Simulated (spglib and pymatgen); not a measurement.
Zr$_{6}$Sb$_{2}$Pt structure problem

An unreduced description of a crystal follows.

```cif
data_PtSb2Zr6
_chemical_formula_sum 'Pt1 Sb2 Zr6'
_space_group_name_H-M_alt 'P 1'
_space_group_IT_number 1
_cell_length_a 8.69013
_cell_length_b 8.69013
_cell_length_c 7.85677
_cell_angle_alpha 25.297
_cell_angle_beta 63.125
_cell_angle_gamma 76.932
loop_
_space_group_symop_operation_xyz
  'x, y, z'
loop_
_atom_site_label
_atom_site_type_symbol
_atom_site_fract_x
_atom_site_fract_y
_atom_site_fract_z
_atom_site_occupancy
Pt1 Pt 0.32129 0.59753 0.98108 1
Sb1 Sb 0.65463 0.43086 0.48108 1
Sb2 Sb 0.98796 0.76420 0.48108 1
Zr1 Zr 0.07125 0.84749 0.73112 1
Zr2 Zr 0.72642 0.00266 0.57595 1
Zr3 Zr 0.57133 0.34757 0.98100 1
Zr4 Zr 0.91616 0.19240 0.79134 1
Zr5 Zr 0.32129 0.09753 0.73112 1
Zr6 Zr 0.32129 0.59753 0.57595 1
```

**Question.** Determine the space group and list the independent atoms.

**Answer.** Hexagonal, point group -6m2, Pearson symbol hP9; the primitive cell holds 9 atoms. Sites, in one of the equivalent choices of origin:

Space group P-62m (No. 189); a = b = 7.8568 Å, c = 3.7134 Å, α = β = 90.00°, γ = 120.00°

| atom | site | symmetry | x | y | z |
|---|---|---|---|---|---|
| Zr | 3f | m2m | 0.0000 | 0.5949 | 0.0000 |
| Zr | 3g | m2m | 0.7500 | 0.7500 | 0.5000 |
| Sb | 2d | -6.. | 0.3333 | 0.6667 | 0.5000 |
| Pt | 1a | -62m | 0.0000 | 0.0000 | 0.0000 |

The structure is the DFT-relaxed one (GGA, GGA+U or r2SCAN) of Materials Project entry mp-12972. (spglib and pymatgen; tolerance 0.01 Å.)
